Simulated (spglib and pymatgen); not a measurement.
# Ag3PO4: one structure

Space group P-43n (No. 218); a = b = c = 6.0141 Å, α = β = γ = 90.00°

```tsv
atom	site	symmetry	x	y	z
Ag	6d	-4..	0.0000	0.5000	0.2500
P	2a	23.	0.0000	0.0000	0.0000
O	8e	.3.	0.3513	0.3513	0.3513
```

Which reflections appear in the electron diffraction pattern down [211]?

one of each Friedel pair, out to 0.94 1/Å (kinematic intensities, thin crystal, no double diffraction; above 0.5 % of the strongest):

```csv
hkl,g (1/Å),d (Å),I (%)
1 0 -2,0.372,2.690,100
1 -2 0,0.372,2.690,100
0 2 -2,0.470,2.126,3.1
2 -2 -2,0.576,1.736,100
2 -1 -3,0.622,1.607,31
2 -3 -1,0.622,1.607,31
0 3 -3,0.705,1.418,1.1
2 0 -4,0.744,1.345,22
2 -4 0,0.744,1.345,22
1 2 -4,0.762,1.312,30
1 -4 2,0.762,1.312,30
3 -2 -4,0.895,1.117,21
3 -4 -2,0.895,1.117,21
2 1 -5,0.911,1.098,12
2 -5 1,0.911,1.098,12
0 4 -4,0.941,1.063,75
```

Structure: Materials Project mp-4198, relaxed with DFT. Worked out with spglib and pymatgen to 0.01 Å.
